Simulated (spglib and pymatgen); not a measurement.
```
Nb3Ga
1.0
    5.18541     0.00000     0.00000
    0.00000     5.18541     0.00000
    0.00000     0.00000     5.18541
Nb Ga
6 2
Direct
  0.25000   0.00000   0.50000
  0.75000   0.00000   0.50000
  0.50000   0.75000   0.00000
  0.50000   0.25000   0.00000
  0.00000   0.50000   0.75000
  0.00000   0.50000   0.25000
  0.00000   0.00000   0.00000
  0.50000   0.50000   0.50000
```

Give the reciprocal lattice vectors (with 2π) and the volume of the Brillouin zone.

rows in 1/Å:
```
1.2117  0.0000  0.0000
0.0000  1.2117  0.0000
0.0000  0.0000  1.2117
```

Zone volume 1.779 Å⁻³.

How many irreducible k-points remain of a Γ-centred 7×7×7 mesh, with time reversal?

20 of 343.

Give a standard band path and its points in this reciprocal basis.

Several could match; the one computed here: the path of Hinuma et al. (seekpath, lattice type cP2): Γ–X, X–M, M–Γ, Γ–R, R–X, R–M.

```tsv
point	k1	k2	k3
Γ	0.0000	0.0000	0.0000
X	0.0000	0.5000	0.0000
M	0.5000	0.5000	0.0000
R	0.5000	0.5000	0.5000
```

The structure is the DFT-relaxed one (GGA, GGA+U or r2SCAN) of Materials Project entry mp-2670. (spglib and pymatgen; tolerance 0.01 Å.)
